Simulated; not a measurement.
Species: C₂H₂, net charge 0, singlet state. 
Geometry from a B3LYP-D3(BJ)/def2-TZVP optimisation:
SMILES: [CH2][C]
```xyz
4

C      0.0080     0.0026    -0.4744
C     -0.0137    -0.0045     0.8162
H      0.9085     0.2952    -1.0090
H     -0.8741    -0.2838    -1.0421
```

Property: vertical triplet-singlet gap (E(triplet) - E(singlet); each state is the SCF solution reached for its spin; the UHF <S^2> is 2.30 for the triplet (pure: 2.00); for the triplet T1 is 0.051; for the singlet the Hartree-Fock reference is unstable and T1 is 0.017), in kcal/mol. Correlated levels leave the core frozen unless marked. Open shells are spin-unrestricted. No spin-orbit coupling. Non-relativistic. CBS marks a two-point X^-3 extrapolation of the correlation energy; Hartree-Fock from the larger set.

CCSD(T)/CBS(def2-TZVPPD,def2-QZVPPD) gives 47.6 kcal/mol.

Task: Another calculation gave 41.9 kcal/mol. Which level was it?
A) CAM-B3LYP/def2-TZVPD
B) PBE0/def2-TZVPD
C) wB97X-V/def2-TZVPD
D) r2SCAN/def2-TZVPD

Result: B, PBE0/def2-TZVPD. The others give 50.5 (wB97X-V), 47.6 (CAM-B3LYP), 37.3 (r2SCAN) kcal/mol.
